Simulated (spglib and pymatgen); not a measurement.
## TbCO4 structure problem

TbCO4: orthorhombic, a = 4.8940 Å, b = 7.1694 Å, c = 8.7782 Å, α = 90.00°, β = 90.00°, γ = 90.00°.

### Question
Compute d for (-1 3 3) and (031) and their interplanar angle.

### Answer
d(-1 3 3) = 1.731 Å, d(031) = 2.306 Å, angle between normals 31.3°; both lie in the zone [-6 1 -3].

### Question
Give the spacings of the planes (-2 3 -1) and (233) and the angle between them.

### Answer
d(-2 3 -1) = 1.678 Å, d(233) = 1.476 Å, angle between normals 94.4°; both lie in the zone [3 1 -3].

### Question
Give the spacings of the planes (122) and (121) and the angle between them.

### Answer
d(122) = 2.415 Å, d(121) = 2.747 Å, angle between normals 15.1°; both lie in the zone [-2 1 0].

The structure is the DFT-relaxed one (GGA, GGA+U or r2SCAN) of Materials Project entry mp-1192272. (spglib and pymatgen; tolerance 0.01 Å.)
